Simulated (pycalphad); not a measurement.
Source of the numbers: pycalphad with the COST 507 light-alloy database (1999); pressure 1 atm. These are 1990s assessments: newer ones move some temperatures and phases. Diffusion is slow at the low end, where real alloys seldom reach equilibrium.

Molar enthalpy of Mg-26.3Zn-12.14Cu (wt.%) in equilibrium (SER reference):

```
T (°C)  H (kJ/mol)                          phases
------  ----------  ------------------------------
777          26.62                          LIQUID
737          25.22                          LIQUID
697          23.82                          LIQUID
657          22.39                          LIQUID
617          20.97                          LIQUID
577          19.57                          LIQUID
537          18.18                          LIQUID
517          17.49                          LIQUID
497          16.81                          LIQUID
457          14.54                 LIQUID + HCP_A3
417           6.38              HCP_A3 + LAVES_C15
397           5.78              HCP_A3 + LAVES_C15
377           5.18              HCP_A3 + LAVES_C15
337           4.00              HCP_A3 + LAVES_C15
297           2.85              HCP_A3 + LAVES_C15
257           1.71              HCP_A3 + LAVES_C15
217           0.60              HCP_A3 + LAVES_C15
177          -0.49              HCP_A3 + LAVES_C15
137          -1.57  HCP_A3 + LAVES_C15 + LAVES_C36
97           -2.62  HCP_A3 + LAVES_C15 + LAVES_C36
```

Cooling from 497 °C to 417 °C, across the freezing range, releases 10.4 kJ/mol, or 326 J/g. The slope is 34 J/(mol K) in the liquid and 30 J/(mol K) just below the solidus, where it includes any heat of precipitation. Liquidus 483 °C, solidus 419 °C. Changes were sought between steps of 20 K, so a narrower field can be missed.

Database names, with the compositions (at.%) that they take in these runs: LAVES_C15: Zn 41-45 Mg 33 Cu 22-26; LAVES_C36: Zn 50 Mg 33 Cu 17. HCP_A3 is hcp.
